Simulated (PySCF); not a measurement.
Gas-phase reaction: 2 SiF₂(OH)₂ + 3 SiF₂ → SiF₄ + 3 SiOF₂ + H₃SiOH

Computed with PySCF and rigid-rotor harmonic-oscillator thermochemistry at 1 bar. † marks an energy on the PBE0/def2-TZVP geometry and frequencies. MP2 freezes the core. All species are closed-shell singlets. SiF₂(OH)₂, SiOF₂, H₃SiOH: computed as isolated molecules; such fragments, hydroxides, amides, oligomers or adducts are transient or little studied in the gas. MP2 isn't extrapolated to the basis-set limit.

r2SCAN/def2-TZVP† gives ΔH°(298 K) = 198 kJ.

What do MP2/def2-SVP†, BLYP/def2-TZVP†, LDA/def2-TZVP† give?

MP2/def2-SVP†: 235 kJ; BLYP/def2-TZVP†: 229 kJ; LDA/def2-TZVP†: 271 kJ. For scale, ΔH°(298 K) is 198 kJ at this level, 293 kJ at ωB97M-V/def2-TZVP†, and runs from -270 to 311 kJ over the 20 levels computed.
